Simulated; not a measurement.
Unnamed-code run on RbIO₃ (R3m, 5 atoms in the cell): self-consistent single point.

Computed with HSE06, default PAW files made with PBE (plane waves; the unnamed code).

```
CELL_PARAMETERS angstrom
      3.17402     1.83252     2.61083
     -3.17402     1.83252     2.61083
      0.00000    -3.66505     2.61083
ATOMIC_POSITIONS crystal
  Rb 0.51564 0.51564 0.51564
  I  0.00105 0.00105 0.00105
  O  0.03653 0.60194 0.03653
  O  0.03653 0.03653 0.60194
  O  0.60194 0.03653 0.03653
```

Reference input (self-consistent single point, DFT, HSE06, plane waves, default PAW files made with PBE): basis.ecutwfc = 420 eV; kpoints.mp_grid.grid = 4 4 4; hamiltonian.xc = hse06; hamiltonian.pseudopotentials = {kind: paw} (the program's default PAW files); scf.occupations.method = fermi_dirac; scf.occupations.width = 0.02 eV. This run's input differs from it in these lines:

Input for the unnamed code:
```diff
@@ -15,3 +15,3 @@
   mp_grid:
-    grid: [4, 4, 4]
+    grid: [6, 6, 6]
 hamiltonian:
```

Output (repeated stretches shortened):

```
   [... inner SCF lines left out ...]
SCF 1 stopped early in 2 iterations: F = -12479.674199 eV  dr2 = 6.54e-4
Functional: x = pbe(κ = 0.804, μ = 0.2195149727645171) + 0.25 (exact − pbe) at short range (hse, ω = 0.20786987370883472 Å⁻¹), c = pbe(β = 0.06672455060314922); HSE06 as pw.x's `hse` composes it (authors' and Libxc's form: `xc: wpbeh`)
Exchange kernel: α = 0.2500, screened, ω = 0.2079 Å⁻¹, Wigner–Seitz truncation, v(0) = 1046.9098 eV·Å³, q-mesh 6×6×6, nearest image of the exchange supercell L = 27.00 Å, pair-density grid 24×24×24, without the augmentation charges, whose exchange [...]
   [... lines left out ...]
hybrid outer 2: dexx = +1.645e-6 eV, tail = 4.80e-8 eV, Δε = 2.19e-3 eV (about 7.38e-5 eV left of the loop's levels), ΔF = 1.84e-2 eV/Å (tail 2.78e-3)
Exchange kernel: α = 0.2500, screened, ω = 0.2079 Å⁻¹, Wigner–Seitz truncation, v(0) = 1046.9098 eV·Å³, q-mesh 6×6×6, nearest image of the exchange supercell L = 27.00 Å, pair-density grid 24×24×24, without the augmentation charges, whose exchange [...]
SCF 4 converged in 2 iterations: F = -12485.627881 eV  dr2 = 5.08e-10
hybrid outer 3: dexx = +1.250e-9 eV, tail = 1.14e-9 eV, Δε = 7.32e-5 eV (about 1.69e-5 eV left of the loop's levels), ΔF = 4.41e-5 eV/Å (tail 4.14e-4)
hybrid SCF converged: 3 outer / 13 inner (+2 warm-up), last move |dexx| = 1.25e-9 eV, tail = 1.14e-9 eV
Stability not checked (fock_operator)
Free energy (F): -12485.627881 eV
Frozen-core exchange: fock
Internal energy: -12485.627881 eV  (E = F + TS)
E sigma→0 (E₀):  -12485.627881 eV
Fermi energy:    6.827012 eV
--- Forces (eV/Å), atoms counted from 1 ---
  atom   1  Rb     0.00000000    -0.00000000    -0.03989627
  atom   2  I     -0.00000000    -0.00000000    -0.16925014
  atom   3  O     -0.11772399     0.06796797     0.06971139
  atom   4  O     -0.00000000    -0.13593595     0.06971139
  atom   5  O      0.11772399     0.06796797     0.06971139
--- Stress (GPa, compression-positive) ---
        0.854275       0.000000       0.000000
        0.000000       0.854275       0.000000
        0.000000       0.000000       0.949951
  P = ⅓ Tr σ = 0.8862 GPa (8.862 kbar)
  The stress holds the Pulay correction. Without it, at fixed plane waves, as pw.x and ABINIT print it: P = 0.5841 GPa
```

The run converged, with 15 iterations in all over 4 SCF loops. Against the reference run the free energy goes down by 1.2 meV/atom, the pressure moves little (0.91 to 0.89 GPa), the largest force goes from 0.192 to 0.169 eV/Å and the gap on the mesh moves little (3.931 to 3.926 eV).

The starting cell comes from a database of computed structures (which also holds hypothetical and non-ambient phases and stackings), without a prior relaxation at this level. Its lattice was rescaled by a random factor within 2.5 % of one. Spin-orbit coupling is off. The unnamed code's pressure includes its estimate of the finite-basis (Pulay) stress.

Cost on one core of a shared machine: roughly 3 min.
